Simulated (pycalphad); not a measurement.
An equivalent pycalphad script:

```python
from pycalphad import Database, equilibrium, calculate, variables as v
import numpy as np
db = Database('COST507.tdb')
comps = ['AL', 'SN', 'VA']
phases = ['BCT_A5', 'FCC_A1', 'LIQUID']
eq = equilibrium(db, comps, phases, {v.X('SN'): 0.0304, v.T: np.arange(1100, 349, -25), v.P: 101325, v.N: 1}, output=['HM', 'SM'])
```

Computed with pycalphad from the COST 507 light-alloy database (1999), at 1 atm. These are 1990s assessments: newer ones move some temperatures and phases. Amounts are mole fractions of atoms.

Results at three of the temperatures:

```
T = 925.00 K, P = 101325 Pa, N = 1 mol of atoms
G = -38680 J/mol, H = 29105 J/mol, S = 73.28 J/(mol K)  (SER reference)
chemical potentials (J/mol): Al -37457, Sn -77674
phase             fraction      x(Al)      x(Sn)
LIQUID              1.0000     0.9696     0.0304
```

```
T = 575.00 K, P = 101325 Pa, N = 1 mol of atoms
G = -19286 J/mol, H = 7528 J/mol, S = 46.63 J/(mol K)  (SER reference)
chemical potentials (J/mol): Al -18841, Sn -33464
phase             fraction      x(Al)      x(Sn)
FCC_A1              0.9683     0.9999   0.000144
LIQUID              0.0317     0.0457     0.9543
```

```
T = 350.00 K, P = 101325 Pa, N = 1 mol of atoms
G = -10254 J/mol, H = 1287 J/mol, S = 32.97 J/(mol K)  (SER reference)
chemical potentials (J/mol): Al -10010, Sn -18031
phase             fraction      x(Al)      x(Sn)
FCC_A1              0.9696     1.0000   1.98e-07
BCT_A5              0.0304   0.000769     0.9992
```

Changes of the phase set, refined by bisection:

```tsv
T (K)	phases above	phases below
915.8	liquid	fcc + liquid
502.4	fcc + liquid	bct (Sn) + fcc
```

FCC_A1 is fcc; BCT_A5 is bct (Sn).
